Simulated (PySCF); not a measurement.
Gas-phase reaction: 3 B₂H₆ + C₆H₆ + 3 C₄H₁₀ (isobutane) → 6 B(CH₃)₃

Method: PySCF energies plus ideal-gas RRHO corrections (1 bar). † marks an energy on the PBE0/def2-TZVP geometry and frequencies; other levels use their own. MP2 and CCSD(T) freeze the core. 6-31G* has spherical d functions here. All species are closed-shell singlets. MP2 isn't extrapolated to the basis-set limit. CCSD(T) isn't extrapolated to the basis-set limit.

```csv
level,"ΔH°(298 K), kJ"
CCSD(T)/def2-SVP†,[?]
HF/6-31G*,-593
MP2/def2-SVP†,[?]
MP2/def2-TZVPP†,-458
PBE/def2-SVP,-463
PBE/def2-TZVP†,[?]
PBE0/def2-SVP†,-503
PBE0/def2-TZVP,[?]
r2SCAN/def2-TZVP†,-512
LDA/def2-TZVP†,-432
ωB97M-V/def2-TZVP†,-524
```

Task: What belongs in the gaps?

Result: 
- CCSD(T)/def2-SVP†, ΔH°(298 K), kJ: -442
- MP2/def2-SVP†, ΔH°(298 K), kJ: -446
- PBE/def2-TZVP†, ΔH°(298 K), kJ: -470
- PBE0/def2-TZVP, ΔH°(298 K), kJ: -497
